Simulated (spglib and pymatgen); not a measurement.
Simulated powder pattern, Cu Kα, λ = 1.54184 Å (kinematic, ideal powder, no thermal factors, no anomalous dispersion; the 14 strongest lines at most, above 1 %, up to 2θ = 90°):

```
2θ (°)  I/Imax (%)
------  ----------
22.73           46
26.90           17
28.09           48
29.10           22
31.45          100
33.36           15
39.14           40
39.18           63
40.01           24
43.71           24
46.42           24
49.82           27
60.38           19
68.65           15
```

Q: To which candidate does the pattern belong?
A) Y2NiB10, Pbam (No. 55), a = 5.5369 Å, b = 11.0592 Å, c = 4.1415 Å, α = β = γ = 90.00°
B) YNiB4, I4/mmm (No. 139), a = b = 7.5436 Å, c = 8.5326 Å, α = β = γ = 90.00°
C) Y3Ni13B2, P6/mmm (No. 191), a = b = 4.9326 Å, c = 10.8520 Å, α = β = 90.00°, γ = 120.00°
D) Y6NiI10, P-1 (No. 2), a = 7.6547 Å, b = 9.6038 Å, c = 9.6252 Å, α = 107.26°, β = 96.93°, γ = 104.79°

A: A, Y2NiB10, Pbam (No. 55), a = 5.5369 Å, b = 11.0592 Å, c = 4.1415 Å, α = β = γ = 90.00°

Other candidates: YNiB4, DFT-relaxed, Materials Project mp-1190178; Y3Ni13B2, DFT-relaxed, Materials Project mp-567863; Y6NiI10, DFT-relaxed, Materials Project mp-1188535.

Coordinates from mp-1207701 of the Materials Project (computed, not measured). Analysis: spglib and pymatgen, 0.01 Å.
